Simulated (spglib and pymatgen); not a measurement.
```yaml
crystal:
  lattice:
    - [-3.69473, 3.69473, 6.74949]
    - [3.69473, -3.69473, 6.74949]
    - [3.69473, 3.69473, -6.74949]
  atoms:
    - { symbol: Lu, position: [0.00000, 0.00000, 0.00000] }
    - { symbol: Lu, position: [0.50000, 0.50000, 0.00000] }
    - { symbol: Lu, position: [0.78831, 0.28831, 0.81254] }
    - { symbol: Lu, position: [0.21169, 0.71169, 0.18746] }
    - { symbol: Lu, position: [0.28831, 0.47577, 0.50000] }
    - { symbol: Lu, position: [0.71169, 0.52423, 0.50000] }
    - { symbol: Lu, position: [0.47577, 0.97577, 0.18746] }
    - { symbol: Lu, position: [0.52423, 0.02423, 0.81254] }
    - { symbol: Lu, position: [0.97577, 0.78831, 0.50000] }
    - { symbol: Lu, position: [0.02423, 0.21169, 0.50000] }
    - { symbol: Ni, position: [0.13380, 0.63380, 0.76760] }
    - { symbol: Ni, position: [0.86620, 0.36620, 0.23240] }
    - { symbol: Ni, position: [0.63380, 0.86620, 0.50000] }
    - { symbol: Ni, position: [0.36620, 0.13380, 0.50000] }
    - { symbol: Bi, position: [0.25000, 0.25000, 0.00000] }
    - { symbol: Bi, position: [0.75000, 0.75000, 0.00000] }
```

Question: Convert this structure to an XYZ file.

Answer: 
```xyz
16
Lattice="-3.6947 3.6947 6.7495 3.6947 -3.6947 6.7495 3.6947 3.6947 -6.7495" Properties=species:S:1:pos:R:3 pbc="T T T"
Lu     0.0000     0.0000     0.0000
Lu     0.0000     0.0000     6.7495
Lu     1.1547     4.8495     1.7824
Lu     2.5400    -1.1547     4.9671
Lu     2.5400     1.1547     1.7824
Lu     1.1547     2.5400     4.9671
Lu     2.5400    -1.1547     8.5319
Lu     1.1547     4.8495    -1.7824
Lu     1.1547     2.5400     8.5319
Lu     2.5400     1.1547    -1.7824
Ni     4.6834     0.9887     0.0000
Ni    -0.9887     2.7060     6.7495
Ni     2.7060     0.9887     6.7495
Ni     0.9887     2.7060     0.0000
Bi     0.0000     0.0000     3.3747
Bi     0.0000     0.0000    10.1242
```

Structure: Materials Project mp-1210651, relaxed with DFT. Analysis: spglib and pymatgen, 0.01 Å.
